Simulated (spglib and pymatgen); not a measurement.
```
CELL_PARAMETERS angstrom
     -5.40105     5.40105     2.73114
      5.40105    -5.40105     2.73114
      5.40105     5.40105    -2.73114
ATOMIC_POSITIONS crystal
  Cd 0.92049 0.22504 0.14553
  Cd 0.07951 0.77496 0.85447
  Cd 0.22504 0.07951 0.30455
  Cd 0.77496 0.92049 0.69545
  Cd 0.57951 0.72504 0.30455
  Cd 0.42049 0.27496 0.69545
  Cd 0.27496 0.57951 0.85447
  Cd 0.72504 0.42049 0.14553
  Cd 0.25000 0.75000 0.50000
  Cd 0.75000 0.25000 0.50000
  Au 0.66495 0.16495 0.82990
  Au 0.33505 0.83505 0.17010
  Au 0.16495 0.33505 0.50000
  Au 0.83505 0.66495 0.50000
  Au 0.75000 0.75000 0.00000
  Au 0.25000 0.25000 0.00000
```

Question: Compute the reciprocal basis b1, b2, b3 (a_i·b_j = 2π δ_ij).

Answer: rows in 1/Å:
```
0.0000  0.5817  1.1503
0.5817  0.0000  1.1503
0.5817  0.5817  0.0000
```

Zone volume 0.7784 Å⁻³.

Question: How many irreducible k-points remain of a Γ-centred 9×9×9 mesh, with time reversal?

Answer: 75 of 729.

Structure: Materials Project mp-30371, relaxed with DFT. (spglib and pymatgen; tolerance 0.01 Å.)
